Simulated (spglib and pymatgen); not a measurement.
Simulated powder pattern, Cu Kα, λ = 1.54184 Å (kinematic, ideal powder, no thermal factors, no anomalous dispersion; the 14 strongest lines at most, above 1 %, up to 2θ = 90°):

```
2θ (°)  I/Imax (%)
------  ----------
19.21           33
22.16           33
24.19           66
29.49           77
30.95           35
32.59           71
33.60           86
33.93           47
35.02           90
35.33          100
38.11           61
39.28           55
46.33           33
47.51           33
```

Question: To which candidate does the pattern belong?
(A) Nd6Ge3Se14, P3 (No. 143), a = b = 10.6683 Å, c = 6.0831 Å, α = β = 90.00°, γ = 120.00°
(B) NdCrSe3, Pnma (No. 62), a = 8.1661 Å, b = 3.9563 Å, c = 13.7217 Å, α = β = γ = 90.00°
(C) Nd4Se3N2, C2/c (No. 15), a = 13.1468 Å, b = 10.2096 Å, c = 6.4732 Å, α = γ = 90.00°, β = 90.19°
(D) Ge(SeO3)2, P2₁/c (No. 14), a = 5.0766 Å, b = 6.8186 Å, c = 8.8349 Å, α = γ = 90.00°, β = 124.03°

Answer: A, Nd6Ge3Se14, P3 (No. 143), a = b = 10.6683 Å, c = 6.0831 Å, α = β = 90.00°, γ = 120.00°

Other candidates: Nd4Se3N2, DFT-relaxed, Materials Project mp-30292; NdCrSe3, DFT-relaxed, Materials Project mp-864797; Ge(SeO3)2, DFT-relaxed, Materials Project mp-1205339.

Structure: Materials Project mp-1220273, relaxed with DFT. By spglib and pymatgen, symprec 0.01 Å.
